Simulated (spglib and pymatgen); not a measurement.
Simulated powder pattern, Fe Kα, λ = 1.93735 Å (kinematic, ideal powder, no thermal factors, no anomalous dispersion; the 14 strongest lines at most, above 1 %, up to 2θ = 90°):

```csv
2θ (°),I/Imax (%)
23.58,100
41.46,64
42.76,79
48.25,14
51.47,9.5
55.45,10
61.08,39
65.46,12
74.28,7.1
75.62,15
76.52,40
79.19,8.6
86.21,7.0
88.83,18
```

**Question.** To which candidate does the pattern belong?
(A) NaLa2IrO6, P2₁/c (No. 14), a = 5.6311 Å, b = 6.0209 Å, c = 9.8204 Å, α = γ = 90.00°, β = 124.28°
(B) Na4Y2(IrO4)3, P-62m (No. 189), a = b = 9.4803 Å, c = 3.2089 Å, α = β = 90.00°, γ = 120.00°
(C) NaSm2IrO6, P2₁/c (No. 14), a = 5.5050 Å, b = 5.9375 Å, c = 9.5939 Å, α = γ = 90.00°, β = 123.75°

**Answer.** B, Na4Y2(IrO4)3, P-62m (No. 189), a = b = 9.4803 Å, c = 3.2089 Å, α = β = 90.00°, γ = 120.00°

Other candidates: NaLa2IrO6, DFT-relaxed, Materials Project mp-11914; NaSm2IrO6, DFT-relaxed, Materials Project mp-12323.

Coordinates from mp-1210185 of the Materials Project (computed, not measured). Analysis: spglib and pymatgen, 0.01 Å.
